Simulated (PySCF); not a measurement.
Gas-phase reaction: 2 AlCH3 + 3 CH4 + C ⇌ 2 Al(CH3)3

Computed with PySCF and rigid-rotor harmonic-oscillator thermochemistry at 1 bar. † marks an energy on the PBE0/def2-TZVP geometry and frequencies. Open shells (unrestricted): C (multiplicity 3); the rest are closed-shell singlets. Spin-orbit splitting is ignored; it lowers the true energy and changes the entropy of C. B3LYP is the form with VWN-RPA correlation. AlCH3: computed as isolated molecules; such fragments, hydroxides, amides, oligomers or adducts are transient or little studied in the gas.

| level | ΔH°(298 K), kJ |
|---|---|
| B3LYP/def2-TZVP† | -927 |
| BLYP/def2-TZVP† | ___ |
| PBE0/def2-QZVP† | ___ |
| PBE0/def2-SVP† | -1017 |
| ωB97M-V/def2-TZVP† | -981 |

Question: What belongs in the gaps?

Answer: 
- BLYP/def2-TZVP†, ΔH°(298 K), kJ: -901
- PBE0/def2-QZVP†, ΔH°(298 K), kJ: -1003
